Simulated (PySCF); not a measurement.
Gas-phase reaction: 2 InH2Cl + 2 HCl → 2 InCl2 + 3 H2

Method: PySCF energies (xtb for GFN2) plus ideal-gas RRHO corrections (1 bar). † marks an energy on the PBE0/def2-TZVP geometry and frequencies; other levels use their own. MP2 freezes the core. Open shells (unrestricted): InCl2 (multiplicity 2); the rest are closed-shell singlets. GFN2 has no spin-polarisation term. In: scalar-relativistic def2 core potential, no spin-orbit coupling. InH2Cl, InCl2: computed as isolated molecules; such fragments, hydroxides, amides, oligomers or adducts are transient or little studied in the gas. MP2 isn't extrapolated to the basis-set limit.

GFN2-xTB gives ΔH°(298 K) = -159 kJ.

Question: What do PBE0/def2-SVP†, MP2/def2-SVP†, BLYP/def2-TZVP† give?

Answer: PBE0/def2-SVP†: -65 kJ; MP2/def2-SVP†: -69 kJ; BLYP/def2-TZVP†: -120 kJ. For scale, ΔH°(298 K) is -159 kJ at this level, -54 kJ at ωB97M-V/def2-TZVP†, and runs from -159 to -24 kJ over the 18 levels computed († marks an energy on the PBE0/def2-TZVP geometry).
